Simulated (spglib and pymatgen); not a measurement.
```yaml
crystal:
  lattice:
    - [9.11432, 0.00000, 0.00000]
    - [0.00000, 3.99490, 0.00000]
    - [-0.90002, 0.00000, 15.20327]
  atoms:
    - { symbol: Tl, position: [0.39280, 0.75000, 0.34350] }
    - { symbol: Tl, position: [0.60720, 0.25000, 0.65650] }
    - { symbol: In, position: [0.76350, 0.75000, 0.20620] }
    - { symbol: In, position: [0.23650, 0.25000, 0.79380] }
    - { symbol: In, position: [0.13130, 0.75000, 0.56290] }
    - { symbol: In, position: [0.86870, 0.25000, 0.43710] }
    - { symbol: In, position: [0.65880, 0.75000, 0.94670] }
    - { symbol: In, position: [0.34120, 0.25000, 0.05330] }
    - { symbol: In, position: [0.04690, 0.75000, 0.14550] }
    - { symbol: In, position: [0.95310, 0.25000, 0.85450] }
    - { symbol: S, position: [0.53230, 0.75000, 0.10010] }
    - { symbol: S, position: [0.46770, 0.25000, 0.89990] }
    - { symbol: S, position: [0.16840, 0.75000, 0.99940] }
    - { symbol: S, position: [0.83160, 0.25000, 0.00060] }
    - { symbol: S, position: [0.03340, 0.75000, 0.39980] }
    - { symbol: S, position: [0.96660, 0.25000, 0.60020] }
    - { symbol: S, position: [0.79320, 0.75000, 0.79810] }
    - { symbol: S, position: [0.20680, 0.25000, 0.20190] }
    - { symbol: S, position: [0.31170, 0.75000, 0.69910] }
    - { symbol: S, position: [0.68830, 0.25000, 0.30090] }
    - { symbol: Cl, position: [0.67340, 0.75000, 0.49610] }
    - { symbol: Cl, position: [0.32660, 0.25000, 0.50390] }
```

**Question.** Compute the reciprocal basis b1, b2, b3 (a_i·b_j = 2π δ_ij).

**Answer.** rows in 1/Å:
```
0.6894  0.0000  0.0408
0.0000  1.5728  0.0000
0.0000  0.0000  0.4133
```

Zone volume 0.4481 Å⁻³.

**Question.** Reduce the Γ-centred 4×6×2 Monkhorst–Pack mesh by symmetry and time reversal: how many points are left?

**Answer.** 24 of 48.

Structure: Materials Project mp-1208155, relaxed with DFT. Analysis: spglib and pymatgen, 0.01 Å.
